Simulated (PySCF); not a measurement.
C2H3BO3. Atoms are numbered in the order given.

```xyz
9

O      1.3049     1.6101     0.0000
C      0.4217     0.8035     0.0000
C     -1.1146     0.9269     0.0000
O     -1.2705    -0.5094     0.0000
B      0.0716    -0.7886     0.0000
O      0.6287    -2.0050     0.0000
H     -1.5482     1.3885     0.9027
H     -1.5482     1.3885    -0.9027
H      1.5905    -1.9828     0.0000
```

Geometry: PBE0-D3(BJ)/def2-SVP. The structure was generated by enumeration, and PubChem lists no compound with its InChIKey, so it may never have been made. The values are those of a single conformer.

All values below come from CAM-B3LYP/def2-TZVP (PySCF).

ESP charges are fitted to the potential on shells at 1.4 to 2.0 van der Waals radii. Atomic charges (e):

```
atom  Mulliken  ESP fit  Löwdin
----  --------  -------  ------
O1       -0.22    -0.47    0.16
C2        0.06     0.38   -0.24
C3        0.01    -0.07   -0.19
O4       -0.30    -0.34    0.35
B5        0.23     0.43   -0.81
O6       -0.35    -0.55    0.23
H7        0.12     0.11    0.13
H8        0.12     0.11    0.13
H9        0.34     0.40    0.22
```

Computed Mayer and Wiberg (Löwdin basis) orders of the bonds:
```tsv
bond	Mayer	Wiberg
O1–C2	2.13	2.76
C2–C3	0.90	1.11
C3–O4	0.94	1.28
C2–B5	0.97	1.01
O4–B5	1.29	1.79
B5–O6	1.39	2.07
C3–H7	0.94	0.88
C3–H8	0.94	0.88
O6–H9	0.87	0.93
```
